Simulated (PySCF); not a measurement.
Gas-phase reaction: AgH + 2 F ⇌ AgF + HF

Energies from PySCF, thermal terms from the rigid-rotor harmonic-oscillator model, ideal gas at 1 bar. † marks an energy on the PBE0/def2-TZVP geometry and frequencies. MP2 freezes the core. Open shells (unrestricted): F (multiplicity 2); the rest are closed-shell singlets. Spin-orbit splitting is ignored; it lowers the true energy and changes the entropy of F. B3LYP is the form with VWN-RPA correlation. Ag: scalar-relativistic def2 core potential, no spin-orbit coupling. MP2 isn't extrapolated to the basis-set limit.

MP2/def2-SVP† gives ΔH°(298 K) = -645 kJ.

What do B3LYP/def2-TZVP†, MP2/def2-TZVPP†, ωB97X-V/def2-TZVP† give?

B3LYP/def2-TZVP†: -640 kJ; MP2/def2-TZVPP†: -698 kJ; ωB97X-V/def2-TZVP†: -663 kJ. For scale, ΔH°(298 K) is -645 kJ at this level, -660 kJ at ωB97M-V/def2-TZVP†, and runs from -779 to -431 kJ over the 18 levels computed.
